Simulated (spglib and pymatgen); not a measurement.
An unreduced description of a crystal follows.

```yaml
crystal:
  lattice:
    - [1.71560, -0.99051, 12.38124]
    - [-3.43121, 1.98101, -6.19062]
    - [0.00000, -3.96202, -6.19062]
  atoms:
    - { symbol: Ho, position: [0.36151, 0.92654, 0.65205] }
    - { symbol: Ho, position: [0.36151, 0.42654, 0.15205] }
    - { symbol: K, position: [0.36151, 0.92654, 0.15205] }
    - { symbol: K, position: [0.36151, 0.42654, 0.65205] }
    - { symbol: O, position: [0.81833, 0.15495, 0.15205] }
    - { symbol: O, position: [0.90469, 0.69813, 0.15205] }
    - { symbol: O, position: [0.90469, 0.19813, 0.65205] }
    - { symbol: O, position: [0.81833, 0.65495, 0.65205] }
```

Task: Find the space group, the conventional cell and the occupied Wyckoff positions.

Result: Trigonal, point group -3m, Pearson symbol hR4; the primitive cell holds 4 atoms. Sites, in one of the equivalent choices of origin:

Space group R-3m, hexagonal axes (No. 166); a = b = 3.4312 Å, c = 18.5719 Å, α = β = 90.00°, γ = 120.00°

```tsv
atom	site	symmetry	x	y	z
K	3a	-3m	0.0000	0.0000	0.0000
Ho	3b	-3m	0.0000	0.0000	0.5000
O	6c	3m	0.0000	0.0000	0.2284
```

Structure: Materials Project mp-754883, relaxed with DFT. Analysis: spglib and pymatgen, 0.01 Å.
